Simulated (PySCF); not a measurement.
Ligand exchange on a metal centre used in film growth or etching (Ti Br-H). Isolated molecules, 0 K electronic values unless said otherwise.

Computed with PySCF 2.14.0 with B3LYP-D3(BJ)/def2-TZVP // TPSS-D3(BJ)/def2-SVP. All candidates: neutral, multiplicity 1. B3LYP has the VWN-RPA correlation part, as in Gaussian. 

* **LUMO**: -3.76 eV
* **dipole moment**: 0.31 D
* **HOMO–LUMO gap**: 4.80 eV

Q: Identify which member has these values.
A. [Ti(Br)2(H)2]
B. [Ti(Br)3(H)]
C. [Ti(H)4]
D. [Ti(Br)(H)3]

A: B, [Ti(Br)3(H)]. The others give [Ti(Br)2(H)2]: -3.67 eV, 0.16 D, 5.15 eV; [Ti(H)4]: -3.23 eV, 0.00 D, 5.40 eV; [Ti(Br)(H)3]: -3.42 eV, 0.58 D, 5.37 eV
